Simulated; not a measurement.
System: C$_{4}$H$_{11}$Si, net charge -1, singlet state. It need not be the lowest isomer of its formula. Whether it binds its extra electron was not tested at this geometry. 
Geometry from a B3LYP-D3(BJ)/def2-TZVP optimisation:
SMILES: [Si](C)([CH2-])(C)C
```xyz
16

Si    -0.1109    -0.0501     0.1217
C     -1.1353    -0.6102     1.4502
C      1.1322     1.2933     0.6858
C      0.9288    -1.4690    -0.6357
C     -0.8542     0.7681    -1.4741
H     -1.6097     0.1177     2.1099
H     -1.7300    -1.5165     1.3281
H      1.8128     0.8912     1.4405
H      1.7265     1.6885    -0.1456
H      0.5970     2.1336     1.1407
H      1.6084    -1.8858     0.1120
H      0.2722    -2.2790    -0.9704
H      1.5183    -1.1405    -1.4990
H     -1.5471     0.0745    -1.9625
H     -1.4304     1.6596    -1.2041
H     -0.0951     1.0649    -2.2113
```
Charge -1, spin multiplicity 1.

Total electronic energies in hartree. Correlated levels leave the core frozen unless marked. No spin-orbit coupling. Non-relativistic unless marked X2C. CBS(X,Y): correlation extrapolated as X^-3; Hartree-Fock from the larger set. The bracket is a focal-point correction in the basis named.

```
level                                                                             program  energy (Eh)
-------------------------------------------------------------------------  --------------  -----------
HF/aug-cc-pV(Q+d)Z                                                                unnamed   -446.86834
HF/cc-pV(Q+d)Z                                                                    unnamed   -446.86582
PBE-D3(BJ)/def2-TZVPD                                                     unnamed + dftd3   -448.24241
revPBE-D4/def2-TZVPD                                                      unnamed + dftd4          ___
r2SCAN/def2-TZVPD                                                                 unnamed   -448.48546
r2SCAN-D3(BJ)/def2-TZVPD                                                  unnamed + dftd3   -448.48938
B3LYP/def2-TZVPD                                                                  unnamed   -448.64947
PBE0/def2-TZVPD                                                                   unnamed   -448.28896
r2SCANh-D4/def2-TZVPD                                                     unnamed + dftd4   -448.48259
r2SCAN0/def2-TZVPD                                                                unnamed   -448.46912
LC-wPBE/def2-TZVPD                                                                unnamed   -448.42683
wB97X-V/def2-TZVPD                                                                unnamed          ___
MP2/cc-pVTZ                                                                       unnamed   -447.70767
SCS-MP2/cc-pV(D+d)Z                                                               unnamed   -447.48088
SCS-MP2/cc-pV(T+d)Z                                                               unnamed   -447.72252
SCS-MP2/cc-pVTZ                                                                   unnamed   -447.71791
SCS-MP2/cc-pwCVTZ                                                                 unnamed   -447.73406
CCSD/cc-pV(D+d)Z                                                                  unnamed   -447.55107
CCSD/cc-pV(Q+d)Z                                                                  unnamed   -447.83425
CCSD(T)/cc-pV(D+d)Z                                                               unnamed   -447.57407
CCSD(T)/cc-pV(T+d)Z                                                               unnamed   -447.81013
X2C-CCSD(T)/cc-pVTZ-DK                                                            unnamed   -448.46574
RI-MP2/CBS(aug-cc-pV(T+d)Z,aug-cc-pV(Q+d)Z)+[CCSD(T)-MP2]/aug-cc-pV(T+d)Z         unnamed    -447.9272
```

Q: Some entries are withheld; supply them.

A: 
- revPBE-D4/def2-TZVPD, energy (Eh): -448.54460
- wB97X-V/def2-TZVPD, energy (Eh): -448.52283
